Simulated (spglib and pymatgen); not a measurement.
## BaSr(CoO₃)₂ in P-6m2

```cif
data_BaCo2O6Sr
_chemical_formula_sum 'Ba1 Sr1 Co2 O6'
_space_group_name_H-M_alt 'P-6m2'
_space_group_IT_number 187
_space_group_name_Hall 'P -6 2'
_cell_length_a 5.62814
_cell_length_b 5.62814
_cell_length_c 4.74422
_cell_angle_alpha 90.000
_cell_angle_beta 90.000
_cell_angle_gamma 120.000
loop_
_atom_site_label
_atom_site_type_symbol
_atom_site_symmetry_multiplicity
_atom_site_Wyckoff_symbol
_atom_site_fract_x
_atom_site_fract_y
_atom_site_fract_z
_atom_site_occupancy
Ba1 Ba 1 a 0.00000 0.00000 0.00000 1
Sr1 Sr 1 d 0.33333 0.66667 0.50000 1
Co1 Co 2 i 0.66667 0.33333 0.24960 1
O1 O 3 k 0.36505 0.18252 0.50000 1
O2 O 3 j 0.51525 0.03050 0.00000 1
```

Question: How many optical modes are there at Γ, of which symmetry, and which show in IR and Raman spectra?

Answer: Point group -6m2, 10 atoms in the primitive cell, 30 modes. Γ = 3A1' + 2A2' + 7E' + 5A2'' + 3E''. Acoustic: E' + A2''. IR active: 6E' + 4A2''. Raman active: 3A1' + 6E' + 3E''. Silent: 2A2'. (Labels as in phonopy's character tables, standard setting.)

The structure is the DFT-relaxed one (GGA, GGA+U or r2SCAN) of Materials Project entry mp-1205807. Worked out with spglib and pymatgen to 0.01 Å.
